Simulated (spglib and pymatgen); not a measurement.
Space group P6₃mc (No. 186); a = b = 8.985 Å, c = 6.781 Å, α = β = 90.00°, γ = 120.00°

```tsv
atom	site	symmetry	x	y	z
Yb	2b	3m.	0.3333	0.6667	0.4300
Yb	6c	.m.	0.1988	0.3977	0.0019
Cl	6c	.m.	0.5354	0.0708	0.2122
Cl	6c	.m.	0.1385	0.2770	0.3875
O	2b	3m.	0.3333	0.6667	0.1067
```

Question: Do the factor-group analysis of the Γ-point phonons.

Answer: Point group 6mm, 22 atoms in the primitive cell, 66 modes. Γ = 8A1 + 3A2 + 8B1 + 3B2 + 11E1 + 11E2. Acoustic: A1 + E1. IR active: 7A1 + 10E1. Raman active: 7A1 + 10E1 + 11E2. Silent: 3A2 + 8B1 + 3B2. (Labels as in phonopy's character tables, standard setting.)

Question: State what symmetry allows for the dielectric, piezoelectric and elastic tensors.

Answer: 
```
Item                                                                                    Value
------------------------  -------------------------------------------------------------------
Point group                                                                               6mm
Centre of inversion                                                                        no
Chiral (Sohncke) group                                                                     no
Spontaneous polarisation                                                allowed, components z
Dielectric tensor                                       2 independent; non-zero ε11, ε22, ε33
Piezoelectric tensor                          3 independent; non-zero d15, d24, d31, d32, d33
Elastic tensor            5 independent; non-zero C11, C12, C13, C22, C23, C33, C44, C55, C66
```

(Cartesian frame: a along x, b in the xy plane; Voigt indices.)

Coordinates from mp-554831 of the Materials Project (computed, not measured). (spglib and pymatgen; tolerance 0.01 Å.)
